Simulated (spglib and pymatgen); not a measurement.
# Sm(MgBi)2: one structure

A powder of Sm(MgBi)₂ is trigonal.

Simulated powder pattern, Cu Kα, λ = 1.54184 Å (kinematic, ideal powder, no thermal factors, no anomalous dispersion; the 18 strongest lines at most, above 1 %, up to 2θ = 90°):

```
2θ (°)  I/Imax (%)
------  ----------
11.95           13
24.03          9.9
24.29          100
32.17           54
36.92           51
42.43           31
44.54           12
44.68           21
49.76           16
57.48           13
59.30           18
63.08           15
63.55           16
66.51          9.4
66.96          7.7
70.30           14
83.71          7.3
87.45          6.8
```

Index the lines and give the lattice centring and cell parameters.

Centring P, a = 4.870 Å, b = 4.870 Å, c = 7.406 Å, α = 90.00°, β = 90.00°, γ = 120.00°. Lines: 11.95° (0001), 24.03° (0002), 24.29° (1 0 -1 1)+(0 1 -1 1), 32.17° (1 0 -1 2)+(0 1 -1 2), 36.92° (1 1 -2 0), 42.43° (0 1 -1 3)+(1 0 -1 3), 44.54° (1 1 -2 2), 44.68° (0 2 -2 1)+(2 0 -2 1), 49.76° (0 2 -2 2)+(2 0 -2 2), 57.48° (2 0 -2 3)+(0 2 -2 3), 59.30° (2 1 -3 1)+(1 2 -3 1), 63.08° (1 1 -2 4), 63.55° (2 1 -3 2)+(1 2 -3 2), 66.51° (3 0 -3 0), 66.96° (1 0 -1 5)+(0 1 -1 5), 70.30° (1 2 -3 3)+(2 1 -3 3), 83.71° (1 3 -4 1)+(3 1 -4 1), 87.45° (1 3 -4 2)+(3 1 -4 2). The structure behind the pattern has space group P-3m1 (No. 164); the lines alone need not fix it.

Coordinates from mp-1068021 of the Materials Project (computed, not measured). By spglib and pymatgen, symprec 0.01 Å.
